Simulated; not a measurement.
## Bands, cutoff and cost in G0W0 for InSe/InSe (GaSe type bilayer)

Wanted: a G0W0 gap for InSe/InSe (GaSe type bilayer) that is converged in bands and cutoff, or an estimate of the limit.

Method: G0W0 on PBEsol, plane waves, PAW; PAW set soft_1.

**1. The starting structure**

The cell holds 8 atoms: 4 In and 4 Se. Cell: a = 3.947 Å, b = 3.947 Å, c = 51.700 Å, α = 90.0°, β = 90.0°, γ = 120.0°. It derives from In1Se1. Regions: layer 1 (InSe), 4 atoms (2 In and 2 Se); layer 2 (InSe), 4 atoms (2 In and 2 Se). Vacuum lies along c.

The structure was relaxed with PBEsol-D3(BJ). The runs that relaxed it are not among those shown. The Coulomb interaction is cut off across the vacuum.

**2. 462 empty bands, screening to 44 eV**

G0W0 replaces the xc potential by the self-energy, built once from these orbitals. Only a window of levels is corrected, while the sums run over the empty bands that the input names. This step takes PAW set soft_1 files.

input.yaml

```yaml
crystal:
  lattice:
    - [3.9470669109, 0.0, 0.0]
    - [-1.9735334554, 3.4182602153, 0.0]
    - [0.0, 0.0, 51.7]
  atoms:
    - { symbol: In, position: [0.3333333333, 0.6666666667, 0.4407504161] }
    - { symbol: In, position: [0.3333333333, 0.6666666667, 0.3875115262] }
    - { symbol: Se, position: [0.6666666667, 0.3333333333, 0.4659187991] }
    - { symbol: Se, position: [0.6666666667, 0.3333333333, 0.3623337815] }
    - { symbol: In, position: [0.3333333333, 0.6666666667, 0.6124884738] }
    - { symbol: In, position: [0.3333333333, 0.6666666667, 0.5592495839] }
    - { symbol: Se, position: [0.6666666667, 0.3333333333, 0.6376662185] }
    - { symbol: Se, position: [0.6666666667, 0.3333333333, 0.5340812009] }
  periodic: [true, true, false]
kpoints:
  mp_grid: { grid: [6, 6, 1] }
hamiltonian:
  xc: pbesol
  pseudopotentials: { kind: paw, paw: { folder: soft_1 }, xc_functional: pbe }
scf:
  occupations: { method: fixed }
gw:
  n_empty_bands: 462
  ecut_chi: 44
  qp_bands: [v2, c2]
  qp_kpoints: band_edges
  screening: { model: contour_deformation }
```

The run is started by

```bash
> dft run input.yaml --threads 2 --pin off --max-ram 92160MiB --backend cuda --events-out ev --progress --plain --runs-dir out --devices 1 --max-vram 13GiB
```

Numbers of over 12 decimals in the logs are rounded to 6 here.

The log of the run:

```text
GPUs: using 1 of 1 available (devices: 1).
Engine: dft, x86_64-unknown-linux-gnu
Pseudopotentials: kind: paw
Pseudopotential: In, paw, valence charge 13, recommended cutoff 420 eV (normal), soft_1/In.paw
Pseudopotential: Se, paw, valence charge 16, recommended cutoff 420 eV (normal), soft_1/Se.paw
Functional definition: PBEsol
  exchange = pbesol_x
  correlation = pbesol_c
device memory: the entry about to start is reckoned to put 4.0 GiB on a device that reports 49.8 GiB free (of which the cap on the GPU budget leaves the run 13.0 GiB)
GPU FFT provider: cuFFT
GPU libraries: cuBLAS 13.8.2, cuFFT 12.4.0, cuSOLVER 12.3.4
Crystal: 8 atoms, lattice volume = 697.542 Å³
Basis set: ecut = 420 eV, 13793 PW (Γ)
Bands: 70, of which v1, the nominal top of the filled ones, is band 58 counted from 1 (57 counted from 0)
Symmetry: 12 space group operations
Space group: P-6m2 (ITA 187), of the structure as read, at distance tolerance 8.9e-5 Å
k-points: 7 of 36 (time reversal used)
Non-local potential: In, projectors of the file, l = 0: 2, l = 1: 2, l = 2: 2, l = 3: 1
Non-local potential: Se, projectors of the file, l = 0: 2, l = 1: 2, l = 2: 3, l = 3: 1
PAW form: soft (Blöchl's): semilocal exchange-correlation on the pseudo side does not see the compensation charge
PAW frozen core: In, regenerated for the run's functional, and the local potential with it (the file was generated under x = pbe(κ = 0.804, μ = 0.219515), c = pbe(β = 0.066725))
PAW frozen core: Se, regenerated for the run's functional, and the local potential with it (the file was generated under x = pbe(κ = 0.804, μ = 0.219515), c = pbe(β = 0.066725))
PAW one-centre angular grid: In, 590 points (default); XC on 64 Gauss nodes
PAW one-centre angular grid: Se, 590 points (default); XC on 64 Gauss nodes
Initial density: superposition of atomic densities (neutral atoms: chi_scale 0, normalization atom)
Initial wavefunctions: pseudopotential atomic-orbital guess
GPU buffer pool allocated for 262440 grid points (all kernels)
GPU transforms: local potential and band sums: pruned to the plane-wave sphere, on 25×27×360
Functional: x = pbesol(κ = 0.804, μ = 0.123457), c = pbesol(β = 0.046)
iter 1 solved again at ethr=2.95e-3 eV; its pass at ethr=3.10e-3 eV (dr2=3.42e0 eV) is discarded
SCF iter   1: F=—  HF=-43803.389166 eV  |F-HF|=—  |Δ(HF+E_count)|=         —  Δρ=1.67e-2  dr2=3.44e0  ethr=2.95e-3  ⟨swp⟩=1.0  Hψ=2380  notcnv=0  defer=58
preconditioner: auto → Resta (q_TF=auto, 2.023 Å⁻¹)  ε∞=1.8  [insulator: Δε(μ)=1.454 eV  Ē_g=13.710 eV  n_scr=110 (ndim 8)  ℏωp=12.3 eV  f_vac=0.656  ε∞_Penn≈1.8  vacuum switching on, ρ_ref=1.4e-2 e/Å³]
SCF iter   2: F=—  HF=-43802.610561 eV  |F-HF|=—  |Δ(HF+E_count)|=   7.79e-1  Δρ=8.37e-3  dr2=9.32e-1  ethr=2.95e-3  ⟨swp⟩=4.4  Hψ=840  notcnv=0  defer=68
SCF iter   3: F=—  HF=-43802.494150 eV  |F-HF|=—  |Δ(HF+E_count)|=   1.16e-1  Δρ=4.60e-3  dr2=2.55e-1  ethr=8.03e-4  ⟨swp⟩=3.7  Hψ=860  notcnv=0  defer=68
SCF iter   4: F=—  HF=-43802.459535 eV  |F-HF|=—  |Δ(HF+E_count)|=   3.46e-2  Δρ=1.41e-3  dr2=1.74e-2  ethr=2.20e-4  ⟨swp⟩=3.4  Hψ=739  notcnv=0  defer=70
SCF iter   5: F=—  HF=-43802.464343 eV  |F-HF|=—  |Δ(HF+E_count)|=   4.81e-3  Δρ=6.91e-4  dr2=4.72e-2  ethr=1.50e-5  ⟨swp⟩=4.4  Hψ=775  notcnv=0  defer=70
SCF iter   6: F=—  HF=-43802.459746 eV  |F-HF|=—  |Δ(HF+E_count)|=   4.60e-3  Δρ=2.00e-4  dr2=3.58e-4  ethr=1.50e-5  ⟨swp⟩=3.9  Hψ=617  notcnv=0  defer=70
SCF iter   7: F=—  HF=-43802.459886 eV  |F-HF|=—  |Δ(HF+E_count)|=   1.40e-4  Δρ=7.75e-5  dr2=3.51e-5  ethr=3.08e-7  ⟨swp⟩=3.4  Hψ=1016  notcnv=0  defer=70
SCF iter   8: F=—  HF=-43802.459913 eV  |F-HF|=—  |Δ(HF+E_count)|=   2.67e-5  Δρ=2.59e-5  dr2=5.70e-6  ethr=3.03e-8  ⟨swp⟩=2.7  Hψ=868  notcnv=0  defer=70
SCF iter   9: F=—  HF=-43802.459913 eV  |F-HF|=—  |Δ(HF+E_count)|=   1.02e-7  Δρ=5.72e-6  dr2=3.54e-7  ethr=4.92e-9  ⟨swp⟩=2.6  Hψ=816  notcnv=0  defer=70
SCF iter  10: F=-43802.459913 eV  HF=-43802.459913 eV  |F-HF|=1.70e-8  |Δ(HF+E_count)|=   1.56e-8  Δρ=1.09e-6  dr2=2.11e-8  ethr=8.62e-11  ⟨swp⟩=21.0  Hψ=3202  notcnv=0
SCF 1 converged in 10 iterations: F = -43802.459913 eV  dr2 = 2.11e-8
  greatest PAW one-centre occupation: 1.000 electrons in one spin orbital (limit 2), on the Se atom at site 3 (counted from 0), in its partial waves of l = 2
device memory: the entry about to start is reckoned to put 4.5 GiB (of the 4.7 GiB reckoned in all, the device holds 0.2 GiB already) on a device that reports 52.1 GiB free (of which the cap on the GPU budget leaves the run 12.9 GiB)
NSCF: frozen V_eff on 7 k-points
the band table was solved once the SCF had ended and its energy, with any forces and stress, was formed, with the checks that follow a solve (2447 applications of the Hamiltonian). They found nothing against the state; the energy, forces and stress were not computed again (output.eigenvalues in the input reference)
device memory: the entry about to start is reckoned to put 6.9 GiB on a device that reports 52.2 GiB free (of which the cap on the GPU budget leaves the run 13.0 GiB)
NSCF: frozen V_eff on 7 k-points
G₀W₀ screening: q 1/7
[... further progress lines ...]
SCF converged after 10 iterations
Free energy (F): -43802.459913 eV
Harris-Foulkes:  -43802.459913 eV  (|F-HF|=1.70e-8)
Internal energy: -43802.459913 eV  (E = F + TS)
E sigma→0 (E₀):  -43802.459913 eV
Fermi energy:    -5.728857 eV
--- Per-component energies (eV) ---
  E_band       = -3275.794003
  E_kinetic    = 1320.026541
  E_local      = -665755.315004  (includes V_loc(G=0)·N_el)
  E_nonlocal   = -96.676098
  E_hartree    = 331921.463854
  E_xc         = -904.543033
  E_vxc        = -719.097214  (∫ρ·V_xc dr)
  E_paw        = -24898.078166  (= ΣΔE_a)
  E_vpaw       = -1867.639444  (= ΣTr[D̂ρ^β])
  E_aug_tail   = -0.000881  (compensation charges beyond the density's cutoff)
  E_ewald      = 314605.685453
  E_core_change = 4.977421  (= ΣΔE_core)
  E_smearing   = -0.000000  (= −TS)
  E_closure    = 0.000000  (closes the sum)
  Σ components = -43802.459913   (vs F -43802.459913, Δ=0.00e0)
--- Band table (eV; the first three rows and the last of 7) ---
  k-point 0: bands = [... 54 lower, -6.3110, -6.2697, -6.2697, -5.7859, -4.3977, -3.8946, -3.1079, -2.9744, ... 8 higher]
  k-point 1: bands = [... 54 lower, -6.6160, -6.5676, -6.3449, -5.7289, -3.4027, -3.0522, -2.4694, -2.3338, ... 8 higher]
  k-point 2: bands = [... 54 lower, -7.1250, -7.0703, -6.5719, -6.1762, -3.6781, -3.4002, -3.3433, -3.0593, ... 8 higher]
  k-point 6: bands = [... 54 lower, -7.5068, -7.2111, -7.1117, -6.9870, -3.6737, -3.4880, -2.9018, -2.6144, ... 8 higher]
  ° read free of the cell's end (the report's vacuum.weakly_bound_levels)
--- G₀W₀: contour deformation, 6 samples at zero and on the imaginary axis and 2 off it, 36 q-points, 462 empty bands' worth ---
  eigenvalues of the whole cell's RPA ε∞ on this k-mesh (on a slab, of 1 + 4πα/V) = 1.2814, 3.3882, 3.3882; static W/v taken at q = 0 is 0.427644
  gw.qp_kpoints: band_edges: 6 of 7 stored k-points solved, in 1 pass; an edge of the gap read off the rows below is read off those points alone
    valence top: of the k-points left out ik 5 came nearest to being solved in a further pass, in band 58 (counted from 1, as in the quasiparticle table): it holds the edge there only if its correction is more favourable than any solved in that band by at least 0.861 eV; those differ by 0.120 eV
    conduction bottom: of the k-points left out ik 5 came nearest to being solved in a further pass, in band 59 (counted from 1, as in the quasiparticle table): it holds the edge there only if its correction is more favourable than any solved in that band by at least 0.723 eV; those differ by 0.500 eV
    ik  band        ε_KS         Σx   Σc(E_QP)       V_xc       Z   E_QP_lin       E_QP  E_QP is
     0    57     -6.2697   -18.1838     1.9801   -15.9912  0.7513    -6.4832    -6.4823  root
     0    58     -5.7859   -15.5331     1.3289   -13.9959  0.7564    -5.9949    -5.9941  root
     0    59     -4.3977   -10.0622    -2.7640   -13.5374  0.7820    -3.6779    -3.6865  root
     0    60     -3.8946   -10.4133    -2.8996   -14.1238  0.7737    -3.0645    -3.0838  root
     1    57     -6.3449   -15.5121     1.6468   -13.5230  0.7470    -6.6906    -6.6872  root
     1    58     -5.7289   -15.9908     1.4240   -14.3415  0.7572    -5.9551    -5.9541  root
     1    59     -3.4027   -10.6723    -3.0060   -14.5331  0.7714    -2.5319    -2.5480  root
     1    60     -3.0522   -10.8278    -3.1513   -14.8906  0.7666    -2.1099    -2.1406  root
     2    57     -6.5719   -15.6343     1.6467   -13.6589  0.7473    -6.9036    -6.9006  root
     2    58     -6.1762   -15.7585     1.4571   -14.0445  0.7561    -6.4345    -6.4331  root
     2    59     -3.6781    -7.3482    -3.1678   -11.0764  0.7829    -3.1114    -3.1177  root
     2    60     -3.4002    -7.8347    -3.1881   -11.6385  0.7757    -2.7754    -2.7846  root
     3    57     -7.1448   -14.9778     1.6972   -12.8992  0.7425    -7.5300    -7.5263  root
     3    58     -6.8676   -15.0784     1.5740   -13.1764  0.7508    -7.1981    -7.1955  root
     3    59     -3.8946    -8.1585    -3.0150   -11.7337  0.7803    -3.3284    -3.3344  root
     3    60     -3.7342    -9.4378    -3.0920   -13.3194  0.7776    -2.9317    -2.9447  root
     4    57     -6.3813   -15.7684     1.6437   -13.8044  0.7482    -6.7042    -6.7015  root
     4    58     -5.9058   -16.1535     1.4800   -14.4385  0.7568    -6.1418    -6.1407  root
     4    59     -2.8705   -10.8179    -3.2936   -15.0647  0.7631    -1.8934    -1.9174  root
     4    60     -2.7427    -7.8273    -3.3319   -11.8010  0.7716    -2.0901    -2.1010  root
     6    57     -7.1117   -15.0393     1.5728   -13.1161  0.7539    -7.4653    -7.4621  root
     6    58     -6.9870   -16.9434     2.1978   -14.4389  0.7344    -7.2965    -7.2937  root
     6    59     -3.6737    -6.9861    -3.0467   -10.4864  0.7796    -3.2160    -3.2202  root
     6    60     -3.4880    -7.3149    -3.0756   -10.8771  0.7756    -2.9963    -3.0015  root
```

Run time: 56 s. Hardware: 1 × NVIDIA H100 80GB HBM3 (shared by 6 runs) with 2 threads of AMD EPYC 7R13 (Zen 3), shared host; peak memory 2.5 GiB.

Reading the cycles: dr2 is the Hartree energy of the density residual (eV), the measure of convergence; HF is the Harris–Foulkes estimate of the energy, which meets the free energy F at convergence.

Numbers from this step:

- bands summed: 520
- plane waves in the screening matrix: 451
- q-points in the mesh: 36
- G0W0 gap on the mesh: 2.268 eV
- k of the valence top: 0, 0.1667, 0
- k of the conduction bottom: 0, 0, 0
- starting gap on the mesh: 1.331 eV
- Z at the valence top: 0.7572
- Z at the conduction bottom: 0.7820
- least direct G0W0 gap on the computed points: 2.308 eV

The gap on the mesh goes from 1.33 eV to 2.27 eV, a correction of +0.94 eV. Between the two edge states, bare exchange in place of the xc potential would open the gap by 5.12 eV, and correlation takes back 4.19 eV.

**3. 1133 empty bands, screening to 80 eV**

Bands and screening cutoff are moved together, since each hides the error of the other.

input.yaml, as its differences from that of step 2:

```diff
@@ -22,5 +22,6 @@
   occupations: { method: fixed }
+  convergence: { dr2_threshold: 1.0e-10 }
 gw:
-  n_empty_bands: 462
-  ecut_chi: 44
+  n_empty_bands: 1133
+  ecut_chi: 80.0
   qp_bands: [v2, c2]
```

The log of the run:

```text
GPUs: using 1 of 1 available (devices: 1).
[...]
GPU FFT provider: cuFFT
GPU libraries: cuBLAS 13.8.2, cuFFT 12.4.0, cuSOLVER 12.3.4
Crystal: 8 atoms, lattice volume = 697.542 Å³
Basis set: ecut = 420 eV, 13793 PW (Γ)
Bands: 70, of which v1, the nominal top of the filled ones, is band 58 counted from 1 (57 counted from 0)
[... 1 set-up line left out ...]
[...]
k-points: 7 of 36 (time reversal used)
[...]
GPU buffer pool allocated for 262440 grid points (all kernels)
[...]
SCF iter  12: F=-43802.459913 eV  HF=-43802.459913 eV  |F-HF|=1.46e-11  |Δ(HF+E_count)|=  4.07e-10  Δρ=9.39e-8  dr2=7.90e-11  ethr=1.00e-12  ⟨swp⟩=19.6  Hψ=3672  notcnv=0
SCF 1 converged in 12 iterations: F = -43802.459913 eV  dr2 = 7.90e-11
[...]
NSCF: frozen V_eff on 7 k-points
[...]
WARN: eigensolver did not converge (k=0): 2 band(s) unlocked after 6 eigensolves, warm-restarted (20 sweeps on the last) at ethr=2.19e-11 eV (storage-precision floor; scheduled 1.00e-12 eV) (lowest unlocked band 1193, counted from 0; max residual 2.04e-4 eV among the unlocked bands, 2.04e-4 eV over every band; other slots of this pass that fall short are told together in one closing line; warning suppressed until the next SCF loop or pass starts)
WARN: eigensolver did not converge in 2 slots of this pass, the one above among them; of largest residual over every band (k=4): 2 band(s) unlocked (lowest unlocked band 1194, counted from 0; max residual 8.56e-4 eV among the unlocked bands, 8.56e-4 eV over every band); of lowest unlocked band (k=0): band 1193
G₀W₀ screening: q 1/7
[...]
0    57     -6.2697   -18.1838     1.6709   -15.9912  0.7460    -6.7977    -6.7915  root *
     0    58     -5.7859   -15.5331     1.0624   -13.9959  0.7520    -6.2652    -6.2607  root *
     0    59     -4.3977   -10.0622    -3.0083   -13.5374  0.7793    -3.9276    -3.9308  root *
     0    60     -3.8947   -10.4133    -3.1562   -14.1238  0.7706    -3.3338    -3.3405  root *
     1    57     -6.3449   -15.5121     1.4011   -13.5230  0.7433    -6.9451    -6.9330  root
     1    58     -5.7289   -15.9908     1.1421   -14.3415  0.7528    -6.2412    -6.2360  root
     1    59     -3.4028   -10.6724    -3.2921   -14.5331  0.7681    -2.8277    -2.8340  root
     1    60     -3.0522   -10.8278    -3.4418   -14.8906  0.7631    -2.4196    -2.4313  root
     2    57     -6.5719   -15.6343     1.3878   -13.6589  0.7438    -7.1698    -7.1595  root
     2    58     -6.1762   -15.7585     1.1791   -14.0445  0.7523    -6.7174    -6.7112  root
     2    59     -3.6781    -7.3481    -3.3333   -11.0763  0.7818    -3.2803    -3.2832  root
     2    60     -3.4003    -7.8347    -3.3703   -11.6386  0.7741    -2.9626    -2.9668  root
[...]
4    57     -6.3813   -15.7684     1.3825   -13.8044  0.7445    -6.9729    -6.9628  root *
     4    58     -5.9058   -16.1535     1.1912   -14.4385  0.7525    -6.4353    -6.4295  root *
     4    59     -2.8706   -10.8178    -3.6070   -15.0646  0.7599    -2.2211    -2.2309  root *
     4    60     -2.7427    -7.8274    -3.5291   -11.8011  0.7703    -2.2932    -2.2981  root *
     6    57     -7.1118   -15.0393     1.3126   -13.1161  0.7513    -7.7321    -7.7223  root
     6    58     -6.9870   -16.9434     1.9364   -14.4389  0.7295    -7.5654    -7.5550  root
     6    59     -3.6737    -6.9861    -3.1835   -10.4863  0.7786    -3.3551    -3.3570  root
     6    60     -3.4881    -7.3149    -3.2203   -10.8770  0.7744    -3.1438    -3.1462  root
[key lines of the parts left out:]
SCF converged after 12 iterations
Free energy (F): -43802.459913 eV
Fermi energy:    -5.728872 eV
```

It took 2.2 min on 1 × NVIDIA H100 80GB HBM3 (shared by 6 runs) with 2 threads; peak memory 5 GiB.

Numbers from this step:

| Property | Result |
| --- | --- |
| bands summed | 1191 |
| plane waves in the screening matrix | 1089 |
| q-points in the mesh | 36 |
| G0W0 gap on the mesh | 2.305 eV |
| k of the valence top | 0, 0.1667, 0 |
| k of the conduction bottom | 0, 0, 0 |
| starting gap on the mesh | 1.331 eV |
| Z at the valence top | 0.7528 |
| Z at the conduction bottom | 0.7793 |
| least direct G0W0 gap on the computed points | 2.330 eV |

Against the run with 6×6×1 mesh, 462 empty bands, screening to 44 eV, PAW set soft_1 files, the gap moves by +0.04 eV.

**4. Side by side**

Times are wall times on 1 × NVIDIA H100 80GB HBM3 (shared by 6 runs) with 2 threads of AMD EPYC 7R13 (Zen 3), shared host, good to a factor of about two.

| mesh | files | frequency | bands summed | cutoff (eV) | start (eV) | G0W0 (eV) | time | host memory (GiB) |
| --- | --- | --- | --- | --- | --- | --- | --- | --- |
| 6×6×1 | PAW set soft_1 | contour deformation | 520 | 44 | 1.331 | 2.268 | 56 s | 2.5 |
| 6×6×1 | PAW set soft_1 | contour deformation | 1191 | 80 | 1.331 | 2.305 | 2.2 min | 5.0 |

How the two edges are built up, in eV (the quasiparticle level is the starting level plus Σx plus Σc less Vxc):

| run | edge | start | Σx | Σc | Vxc | Z | QP |
| --- | --- | --- | --- | --- | --- | --- | --- |
| 520 bands | valence top | -5.73 | -15.99 | 1.42 | -14.34 | 0.76 | -5.95 |
| 520 bands | conduction bottom | -4.40 | -10.06 | -2.76 | -13.54 | 0.78 | -3.69 |
| 1191 bands | valence top | -5.73 | -15.99 | 1.14 | -14.34 | 0.75 | -6.24 |
| 1191 bands | conduction bottom | -4.40 | -10.06 | -3.01 | -13.54 | 0.78 | -3.93 |

**5. Summary of results**

* 520 bands, 44 eV: 2.268 eV
* 1191 bands, 80 eV: 2.305 eV
* estimated limit in bands and cutoff: 2.33 eV
* mesh and start: 6×6×1, PBEsol

**Reading.** A line in one over the bands through the two rungs gives 2.33 eV, +0.03 eV from the top rung; with two points alone it is an unchecked estimate. The rungs stand 0.07 eV (520 bands) and 0.03 eV (1191 bands) from it. From 520 to 1191 bands the gap moves by +0.04 eV while the time grows 2.3-fold. Σc changes by −0.28 eV at the valence top and −0.24 eV at the conduction bottom, so the levels themselves move more than the gap between them. The mesh in the plane is coarse for a sheet; gap and any exciton binding can still move on denser ones. The many-body steps are scalar-relativistic: spin-orbit coupling is not in them.

[Paths, hosts, dates, memory and timing lines, banners, echoed tables and standing remarks are left out of the program output.]

[Logs are printed without paths, hosts, clocks, repeated set-up lines and the standing remarks that a program may print on its own settings, such as how far it seeks lower states.]

[Runs of the session that timed out or met a known fault of the program may be left out.]

[Cells called generated may have been cut or substituted from an entry of the Crystallography Open Database or the Materials Project.]

[Hosts, paths, dates, database ids (printed as entryN), source tags and the programs' standing remarks are cut or masked in the printed files.]
